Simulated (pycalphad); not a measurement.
Source of the numbers: pycalphad with the COST 507 light-alloy database (1999); pressure 1 atm. The data set is of 1999 and partly superseded. Amounts are mole fractions of atoms.

Question: Give the equilibrium state of Al-70.2Zn (at.%) at 427 °C.

Answer: liquid, fraction 0.700, with 78.8 Zn at.%; fcc, fraction 0.300, with 50.2 Zn at.%.

Question: Give the equilibrium state of Al-70.2Zn (at.%) at 277 °C.

Answer: hcp (Zn), fraction 0.666, with 98.4 Zn at.%; fcc, fraction 0.334, with 14.0 Zn at.%.
